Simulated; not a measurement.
## Quick settings and what they miss: La₂Rh₂I (P1, 10 atoms in the cell)

Self-consistent single point.

```
CELL_PARAMETERS angstrom
      4.32187     0.00000     0.00000
     -2.16093     3.74285     0.00000
      0.00000     0.00000    17.71987
ATOMIC_POSITIONS crystal
  La 0.99991 0.00383 0.60601
  La 0.00139 0.00359 0.39365
  La 0.99951 0.99238 0.10508
  La 0.00106 0.99428 0.89480
  Rh 0.66918 0.33043 0.99943
  Rh 0.33011 0.66776 0.00065
  Rh 0.33660 0.67655 0.50042
  Rh 0.65935 0.33248 0.50002
  I  0.67288 0.34534 0.75013
  I  0.33001 0.65335 0.24982
```

Method of the run: PBEsol, default PAW files made with PBE (plane waves).

Base settings: basis.ecutwfc = 420 eV; kpoints.mp_grid.grid = 5 5 1; hamiltonian.xc = pbesol; hamiltonian.pseudopotentials = {kind: paw} (the program's default PAW files); scf.occupations.method = cold; scf.occupations.width = 0.136 eV.

Tight run (finer mesh or higher cutoff; not a proven limit): basis.ecutwfc: 420 eV → 590 eV; kpoints.mp_grid.grid: 5 5 1 → 7 7 2; scf.convergence.dr2_threshold: default (1e-07 eV) → 1e-09 eV. It gave Fermi level (on the code's own zero) 12.33 eV; pressure -2.61 GPa; largest force (vector length) 0.601 eV/Å.

Quick runs, as changes from the base:
- A: the base itself
- B: kpoints.mp_grid.grid: 5 5 1 → 4 4 4
- C: basis.ecutwfc: 420 eV → 295 eV; kpoints.mp_grid.grid: 5 5 1 → 4 4 4; hamiltonian.xc: pbesol → lda; scf.occupations.method: cold → gaussian; kpoints.mp_grid.shift: default → 0.5 0.5 0.5 [LDA (PW92)]
- D: basis.ecutwfc: 420 eV → 250 eV; kpoints.mp_grid.grid: 5 5 1 → 1 1 1; hamiltonian.xc: pbesol → lda; scf.occupations.method: cold → methfessel_paxton [LDA (PW92)]

Energies are extrapolated to zero smearing width, which holds to low order in the width alone.

Dashes: time of A, D, under 30 s; energy of C, D, another energy zero.

† marks runs with another functional, U, potentials or spin treatment: their distance from the tight run is not a convergence error alone.

The count of work is k-points × plane waves × bands × iterations; it is no time. Core times come from one kind of shared machine and are given to one figure; runs under 30 s give none.

Pressures in the table are the program's without its Pulay estimate, at a fixed set of plane waves; the tight run's value above holds the estimate.

The starting cell comes from a database of computed structures (which also holds hypothetical and non-ambient phases and stackings), without a prior relaxation at this level. Its atoms were displaced at random from the sites of space group no. 194. Spin polarisation is off. Without a gap this mesh is coarse (it stands for a supercell whose shortest vector is 18 Å).

```csv
run,energy less tight (meV/atom),pressure less tight (GPa),largest miss in a force vector (eV/Å),count of work / tight,core time / tight (rough)
A,-3.7,-0.07,0.030,0.14,–
B,-0.6,-0.07,0.049,0.39,0.3
C†,–,-9.02,0.166,0.20,0.2
D†,–,-31.63,1.932,0.0076,–
```

Among the runs at the tight run's level, the energy misses run from 0.6 to 3.7 meV/atom.

Left out of this page: 2 runs of the series outside the window shown, repeating another row's setting, or not comparable.

Keys are those of the program.
